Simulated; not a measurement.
# Be–F–Be angle (°) in related cells

A. BeF2 (P3₁21)
B. BeF2 (P6₂22)

Computed with an electronic-structure code (plane waves, PAW), the program's default PAW set. Each column's cells are at rest at that level. The structures are the rest points that the relaxations reached, not proven lowest. Atoms count as bonded under 1.18 times the sum of their covalent radii (1.35 for H and a metal); two metal atoms count in their first shell alone, and not where both have two or more other neighbours (but for close pairs of Ga, In, Hg or Tl). Mean, with the range where angles differ.

```json
[
 {"cell": "A", "PBE": "147.4", "r2SCAN (own geometry)": "140.6"},
 {"cell": "B", "PBE": "154.7", "r2SCAN (own geometry)": "154.3"}
]
```

With PBE the value of B exceeds that of A by 7.3°. With r2SCAN (own geometry) the value of B exceeds that of A by 13.7°.

The program is an electronic-structure code.
